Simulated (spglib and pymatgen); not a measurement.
Space group C2/c (No. 15); a = 7.3836 Å, b = 17.8511 Å, c = 5.0003 Å, α = 90.00°, β = 128.56°, γ = 90.00°

| atom | site | symmetry | x | y | z |
|---|---|---|---|---|---|
| Ba | 4e | 2 | 0.0000 | 0.1430 | 0.7500 |
| As | 4e | 2 | 0.0000 | 0.4655 | 0.2500 |
| As | 4e | 2 | 0.0000 | 0.3116 | 0.2500 |
| O | 8f | 1 | 0.1776 | 0.4697 | 0.1071 |
| O | 8f | 1 | 0.1826 | 0.6156 | 0.0377 |
| O | 8f | 1 | 0.1465 | 0.2672 | 0.1479 |

**Question.** List all atoms of the conventional cell.

**Answer.** 36 atoms, in fractional coordinates:

```csv
atom,x,y,z
Ba,0.0000,0.1430,0.7500
Ba,0.0000,0.8570,0.2500
Ba,0.5000,0.3570,0.2500
Ba,0.5000,0.6430,0.7500
As,0.0000,0.4655,0.2500
As,0.0000,0.5345,0.7500
As,0.5000,0.0345,0.7500
As,0.5000,0.9655,0.2500
As,0.0000,0.3116,0.2500
As,0.0000,0.6884,0.7500
As,0.5000,0.1884,0.7500
As,0.5000,0.8116,0.2500
O,0.1776,0.4697,0.1071
O,0.1776,0.5303,0.6071
O,0.3224,0.0303,0.8929
O,0.3224,0.9697,0.3929
O,0.6776,0.0303,0.6071
O,0.6776,0.9697,0.1071
O,0.8224,0.4697,0.3929
O,0.8224,0.5303,0.8929
O,0.1826,0.3844,0.5377
O,0.1826,0.6156,0.0377
O,0.3174,0.1156,0.4623
O,0.3174,0.8844,0.9623
O,0.6826,0.1156,0.0377
O,0.6826,0.8844,0.5377
O,0.8174,0.3844,0.9623
O,0.8174,0.6156,0.4623
O,0.1465,0.2672,0.1479
O,0.1465,0.7328,0.6479
O,0.3535,0.2328,0.8521
O,0.3535,0.7672,0.3521
O,0.6465,0.2328,0.6479
O,0.6465,0.7672,0.1479
O,0.8535,0.2672,0.3521
O,0.8535,0.7328,0.8521
```

Structure: Materials Project mp-1105233, relaxed with DFT. (spglib and pymatgen; tolerance 0.01 Å.)
